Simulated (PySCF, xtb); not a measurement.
CH₆O₂Si, SMILES CO[SiH2]O.

Geometry: B3LYP-D3(BJ)/def2-SVP. One conformer was computed; it need not be the lowest.

Method: IEF-PCM-ωB97X/def2-SVP run with PySCF.

The values are the electrostatic part of the solvation free energy, E(continuum) − E(gas) at the gas-phase geometry, in a cavity of scaled van der Waals radii (PySCF's table); cavitation and dispersion terms are not included. In vacuum the orbital gap is 13.82 eV. The dipole moment in vacuum is 1.97 D.

Computed values in water (ε = 78.36), benzene (ε = 2.27), 2-propanol (ε = 19.26):
| solvent | ε | ΔG(elec) (kcal/mol) | dipole (D) | gap (eV) |
|---|---|---|---|---|
| water | 78.36 | -5.1 | 2.39 | 13.93 |
| benzene | 2.27 | -2.2 | 2.15 | 13.87 |
| 2-propanol | 19.26 | -4.8 | 2.36 | 13.92 |

For comparison, GFN2-xTB/ALPB(water) (xtb, at the GFN2-xTB geometry, all terms of that model) gives -3.8 kcal/mol.
